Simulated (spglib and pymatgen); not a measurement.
# Ba: one structure

```xyz
2
Lattice="2.2043 -3.9989 0.0000 2.2043 3.9989 0.0000 0.0000 0.0000 7.4305" Properties=species:S:1:pos:R:3 pbc="T T T"
Ba     2.2043    -1.1965     1.8576
Ba     2.2043     1.1965     5.5729
```

Question: What is the symmetry of this crystal? Give space group, standard cell and sites.

Answer: Orthorhombic, point group mmm, Pearson symbol oS4; the primitive cell holds 2 atoms. Sites, in one of the equivalent choices of origin:

Space group Cmcm (No. 63); a = 4.4086 Å, b = 7.9977 Å, c = 7.4305 Å, α = β = γ = 90.00°

```tsv
atom	site	symmetry	x	y	z
Ba	4c	m2m	0.0000	0.6496	0.2500
```

Coordinates from mp-1058581 of the Materials Project (computed, not measured). Analysis: spglib and pymatgen, 0.01 Å.
